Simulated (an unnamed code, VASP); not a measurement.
# PbO (Litharge): VASP beside the unnamed code, part 3 of 3

Aim: how closely do two programs agree when they are given the same cell, functional and k mesh?

VASP 6.6.1 and the unnamed code.

So far. Step 2 (VASP: band structure, PBEsol): The run ends at a pressure of 0.99 GPa, with forces up to 0.18 eV/Å.

**11. VASP: band structure, PBE, spin-orbit coupling (continued)**

Level of this step: PBE, spin-orbit coupling; plane waves and PAW (Pb_d, O) (VASP).

Numbers of over 12 decimals in the logs are rounded to 6 here.

Parts of OUTCAR (step 11):

```text
  Total        2.4592035      2.4592035      2.1568555      0.0000000      0.0000000      0.0000000
  in kB       49.5484217     49.5484217     43.4566662      0.0000000      0.0000000      0.0000000
  external PRESSURE =      47.5178365 kB  Pullay stress =       0.0000000 kB

 POSITION                                       TOTAL-FORCE (eV/Angst)
 -----------------------------------------------------------------------------------
      0.00000      1.98884      3.84733         0.000000      0.000000     -0.534975
      1.98884      0.00000      1.17857        -0.000000      0.000000      0.534975
      1.98884      1.98884      0.00000         0.000000     -0.000000      0.000000
      0.00000      0.00000      0.00000         0.000000      0.000000      0.000000
 -----------------------------------------------------------------------------------
    total drift:                                0.000000      0.000000     -0.000000

  FREE ENERGIE OF THE ION-ELECTRON SYSTEM (eV)
  ---------------------------------------------------
  free  energy   TOTEN  =       -22.1664540685 eV

  energy  without entropy=      -22.1664540685  energy(sigma->0) =      -22.16645407

 magnetization (x)
# of ion       s       p       d       tot
------------------------------------------
    1        0.000  -0.000   0.000  -0.000
    2        0.000   0.000   0.000   0.000
    3        0.000   0.000   0.000   0.000
    4        0.000   0.000   0.000   0.000
--------------------------------------------------
tot          0.000   0.000   0.000   0.000

 magnetization (y)
# of ion       s       p       d       tot
------------------------------------------
    1        0.000   0.000   0.000   0.000
    2        0.000   0.000  -0.000  -0.000
    3        0.000  -0.000   0.000  -0.000
    4        0.000  -0.000   0.000  -0.000
--------------------------------------------------
tot          0.000  -0.000   0.000  -0.000

 magnetization (z)
# of ion       s       p       d       tot
------------------------------------------
    1        0.000   0.000   0.000   0.000
    2        0.000   0.000   0.000   0.000
    3        0.000   0.000   0.000   0.000
    4        0.000   0.000   0.000   0.000
--------------------------------------------------
tot          0.000   0.000   0.000   0.000

[... 1 part as in an earlier step ...]

[... 2 further parts left out ...]
[key lines of the parts left out:]
E-fermi :   5.1929
```

VASP adds spin-orbit coupling inside the spheres on scalar-relativistic partial waves, which describe the 6p1/2 states imperfectly, so such gaps can be off by a tenth of an eV or more. At this level the cell is under a pressure of 4.8 GPa, so at these settings it is away from equilibrium.

**12. Differences**

What differs besides the data sets and the points named for the pairs above, as far as they apply: spin-orbit coupling enters by fully relativistic files in the unnamed code and inside the spheres in VASP. Total energies have different zeros and are not compared.

Both answers:

| quantity | unnamed code | VASP | difference |
| --- | --- | --- | --- |
| pressure (GPa) | 4.58 | 4.75 | -0.17 |
| gap over the path points (eV) | 1.218 | 1.246 | -0.028 |

Forces (eV/Å; atoms numbered as in POSCAR):

| atom | unnamed code x, y, z | VASP x, y, z |
| --- | --- | --- |
| Pb1 | 0.000, 0.000, -0.498 | 0.000, 0.000, -0.535 |
| Pb2 | 0.000, 0.000, 0.498 | 0.000, 0.000, 0.535 |
| O3 | 0.000, 0.000, 0.000 | 0.000, 0.000, 0.000 |
| O4 | 0.000, 0.000, 0.000 | 0.000, 0.000, 0.000 |

Levels at points of the path, from each program's valence-band top (eV; 8 filled, then empty):

| k (reciprocal lattice) | unnamed code | VASP |
| --- | --- | --- |
| 0.000 0.000 0.000 | -1.91 -1.91 -1.78 -1.78 -1.70 -1.70 -0.01 -0.01 2.20 2.20 4.35 4.35 5.30 5.30 | -1.86 -1.86 -1.76 -1.76 -1.67 -1.67 -0.01 -0.01 2.23 2.23 4.53 4.53 5.36 5.36 |
| 0.000 0.133 0.000 | -2.24 -2.24 -1.89 -1.89 -1.78 -1.78 -0.01 -0.01 2.64 2.64 4.04 4.04 5.11 5.11 | -2.20 -2.20 -1.86 -1.86 -1.75 -1.75 -0.01 -0.01 2.69 2.69 4.15 4.15 5.20 5.20 |
| 0.000 0.300 0.000 | -2.72 -2.72 -2.33 -2.33 -2.13 -2.13 -0.44 -0.44 3.17 3.17 3.59 3.59 5.09 5.09 | -2.68 -2.68 -2.30 -2.30 -2.11 -2.11 -0.42 -0.42 3.23 3.23 3.62 3.62 5.18 5.18 |
| 0.000 0.467 0.000 | -3.16 -3.16 -2.92 -2.92 -1.85 -1.85 -1.48 -1.48 3.24 3.24 3.36 3.36 5.83 5.83 | -3.14 -3.14 -2.90 -2.90 -1.83 -1.83 -1.46 -1.46 3.27 3.27 3.39 3.39 5.93 5.93 |
| 0.100 0.500 0.000 | -2.83 -2.83 -2.82 -2.82 -1.68 -1.68 -1.60 -1.60 3.16 3.16 3.23 3.23 5.35 5.35 | -2.80 -2.80 -2.79 -2.79 -1.66 -1.66 -1.58 -1.58 3.19 3.19 3.25 3.25 5.45 5.45 |
| 0.267 0.500 0.000 | -2.23 -2.23 -2.09 -2.09 -1.55 -1.55 -1.41 -1.41 2.34 2.34 2.41 2.41 5.00 5.00 | -2.21 -2.21 -2.07 -2.07 -1.52 -1.52 -1.39 -1.39 2.38 2.38 2.43 2.43 5.06 5.06 |
| 0.433 0.500 0.000 | -1.74 -1.74 -1.69 -1.69 -1.22 -1.22 -1.20 -1.20 1.31 1.31 1.39 1.39 5.21 5.21 | -1.72 -1.72 -1.67 -1.67 -1.19 -1.19 -1.17 -1.17 1.34 1.34 1.42 1.42 5.22 5.22 |
| 0.500 0.500 0.000 | -1.68 -1.68 -1.68 -1.68 -1.15 -1.15 -1.15 -1.15 1.22 1.22 1.22 1.22 5.31 5.31 | -1.66 -1.66 -1.66 -1.66 -1.12 -1.12 -1.12 -1.12 1.25 1.25 1.25 1.25 5.31 5.31 |
| 0.433 0.433 0.000 | -1.91 -1.91 -1.55 -1.55 -1.39 -1.39 -1.17 -1.17 1.41 1.41 1.53 1.53 5.15 5.15 | -1.90 -1.90 -1.53 -1.53 -1.36 -1.36 -1.14 -1.14 1.44 1.44 1.56 1.56 5.17 5.17 |
| 0.267 0.267 0.000 | -2.93 -2.93 -2.71 -2.71 -1.36 -1.36 -0.60 -0.60 2.85 2.85 3.17 3.17 4.47 4.47 | -2.90 -2.90 -2.70 -2.70 -1.33 -1.33 -0.58 -0.58 2.89 2.89 3.21 3.21 4.53 4.53 |

The forces differ by 15 meV/Å r.m.s., which is 6.8 % of the r.m.s. force of 0.22 eV/Å (both taken over all components). Among the levels compared (up to four filled and three empty ones at each point), filled levels agree within 54 meV and empty ones within 186 meV. The unnamed code's pressure holds a Pulay correction of 0.31 GPa; VASP's holds none.

**13. What moves the difference**

The difference is large enough to ask for its cause, so further runs change the set-up of one program at a time, as the table lists.

| run | r.m.s. force difference (% of the r.m.s. force) |
| --- | --- |
| as above | 6.8 |
| unnamed code's larger PAW set (cutoff 900 eV) | 5.5 |
| norm-conserving potentials (cutoff 1143 eV) | 11 |

**14. What came out**

| Item | Value |
| --- | --- |
| r.m.s. force difference (band structure, PBEsol) | 19 meV/Å |
| r.m.s. force difference (band structure, PBE) | 8.9 % of the r.m.s. force |
| r.m.s. force difference (band structure, PBE, spin-orbit coupling) | 6.8 % of the r.m.s. force |

In words: The r.m.s. force difference is 8.9 % of the r.m.s. force (band structure, PBE), beyond the 3 % picked in this series as the mark of a large difference. For band structure, PBEsol: no further run halves the r.m.s. force difference; only the unnamed code's side was varied, and the unnamed code's runs with other potentials lie closer to each other than to VASP, which for this quantity points to VASP's side; this was not tested here. For band structure, PBE: no further run halves the r.m.s. force difference; only the unnamed code's side was varied, and the unnamed code's runs with other potentials lie closer to each other than to VASP, which for this quantity points to VASP's side; this was not tested here. For band structure, PBE, spin-orbit coupling: no further run halves the r.m.s. force difference; only the unnamed code's side was varied. 13 further runs on this material are not shown. Differences of this kind measure data sets and numerical settings, not the functional's error against experiment.

[Lines on the potential files, build, host, timing and source positions are cut from VASP's logs without a mark.]

[Logs are printed without paths, hosts, clocks, repeated set-up lines and the standing remarks that a program may print on its own settings, such as how far it seeks lower states.]

[Hosts, paths, dates, database ids (printed as entryN), source tags and the programs' standing remarks are cut or masked in the printed files.]
